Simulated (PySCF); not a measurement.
Gas-phase reaction: SiO + 2 OH = SiO(OH)2

Method: PySCF energies (xtb for GFN2) plus ideal-gas RRHO corrections (1 bar). † marks an energy on the PBE0/def2-TZVP geometry and frequencies; other levels use their own. CCSD(T) freezes the core. 6-31G* has spherical d functions here. Open shells (unrestricted): OH (multiplicity 2, electronic degeneracy 4); the rest are closed-shell singlets. GFN2 has no spin-polarisation term. Spin-orbit splitting is ignored; it lowers the true energy and changes the entropy of OH. SiO(OH)2: computed as isolated molecules; such fragments, hydroxides, amides, oligomers or adducts are transient or little studied in the gas. CCSD(T) isn't extrapolated to the basis-set limit; its ΔH°(298 K) is -686.9 kJ in def2-SVP and -763.5 kJ in def2-TZVPP. The harmonic model lacks anharmonicity and excited electronic states, which grow with temperature; levels with a mode under 35 cm⁻¹ are left out. Internal rotation in SiO(OH)2 is treated as a harmonic vibration of one conformer, which makes the entropy rough. Warning, large T1 diagnostic: SiO (CCSD(T)/def2-SVP†).

```csv
level,"ΔE electronic, kJ","ΔH°(298 K), kJ","ΔS°(298 K), J/K","ΔG°(2500 K), kJ"
CCSD(T)/def2-SVP†,-710,-687,-288,12
GFN2-xTB,-1106,-1084,-285,-394
HF/6-31G*,-561,-535,-291,175
M06-2X/def2-TZVP†,-827,-803,-288,-104
PBE/def2-SVP,-793,-770,-285,-81
r2SCAN/def2-TZVP†,-812,-789,-288,-90
LDA/def2-TZVP†,-962,-939,-288,-239
```
ΔH° is lowest at GFN2-xTB and highest at HF/6-31G*. No reference value is set beside these.
